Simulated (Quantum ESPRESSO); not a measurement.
```
InK2TlCl6
1.0
    0.00000     5.56661     5.56661
    5.56661     0.00000     5.56661
    5.56661     5.56661     0.00000
K Tl In Cl
2 1 1 6
Direct
  0.75000   0.75000   0.75000
  0.25000   0.25000   0.25000
  0.50000   0.50000   0.50000
  0.00000   0.00000   0.00000
  0.77145   0.22855   0.22855
  0.22855   0.77145   0.77145
  0.22855   0.77145   0.22855
  0.77145   0.22855   0.77145
  0.22855   0.22855   0.77145
  0.77145   0.77145   0.22855
```
The geometry is a computed Materials Project entry, not a measured one. It is K2TlInCl6 in Fm-3m; whether this form has been observed was not checked. Stability against distortions was not tested.

A lattice sum over point charges, one formal value an element (K +1, Tl +1, In +3, Cl -1), with no Sternheimer factor, costs far less than a self-consistent run. Taken along the main axis of each site's self-consistent tensor, it gives:

| site | V along that axis, point charges (a.u.) |
|---|---|
| Cl (atoms 5, 6, 7, 8, 9, 10) | 0.046 |

Question: How do the values of PBE PAW (JTH datasets; density from pw.x of a modified build of Quantum ESPRESSO, gradients reconstructed from it by a script) compare?

Answer: 
```
site  Vzz, PAW (a.u.)  PAW over point charges
----  ---------------  ----------------------
Cl              1.277                      28
```
  Cores are frozen. Against all-electron runs on small test molecules, this scheme's |Vzz| missed by −3 to −9 % on Cl.
